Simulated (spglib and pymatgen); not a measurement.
**Cr₂B: one structure**

Space group Fddd, origin choice 1 (No. 70); a = 4.189 Å, b = 7.297 Å, c = 14.506 Å, α = β = γ = 90.00°

```json
[
 {"atom": "Cr", "site": "16g", "symmetry": "..2", "x": "0.0000", "y": "0.0000", "z": "0.4171"},
 {"atom": "Cr", "site": "16f", "symmetry": ".2.", "x": "0.0000", "y": "0.1652", "z": "0.0000"},
 {"atom": "B", "site": "16g", "symmetry": "..2", "x": "0.0000", "y": "0.0000", "z": "0.1257"}
]
```

Problem. Which lines does a powder of this crystal give with Fe Kα radiation (λ = 1.93735 Å)?

Solution. Simulated powder pattern, Fe Kα, λ = 1.93735 Å (kinematic, ideal powder, no thermal factors, no anomalous dispersion; the 30 strongest lines at most, above 1 %, up to 2θ = 90°):

| 2θ (°) | d (Å) | I/Imax (%) | hkl |
|---|---|---|---|
| 30.98 | 3.627 | 9.9 | (004) |
| 31.91 | 3.524 | 9.2 | (111) |
| 38.96 | 2.905 | 14 | (113) |
| 50.59 | 2.267 | 68 | (115) |
| 55.46 | 2.082 | 100 | (131) |
| 57.45 | 2.015 | 63 | (026) |
| 57.55 | 2.012 | 64 | (202) |
| 60.29 | 1.929 | 30 | (133) |
| 64.14 | 1.824 | 3.6 | (040) |
| 64.45 | 1.817 | 8.4 | (220) |
| 64.58 | 1.813 | 3.7 | (008) |
| 65.11 | 1.800 | 42 | (117) |
| 72.93 | 1.630 | 18 | (044) |
| 73.23 | 1.624 | 33 | (224) |
| 82.21 | 1.473 | 3.8 | (119) |

Coordinates from mp-569424 of the Materials Project (computed, not measured). Analysis: spglib and pymatgen, 0.01 Å.
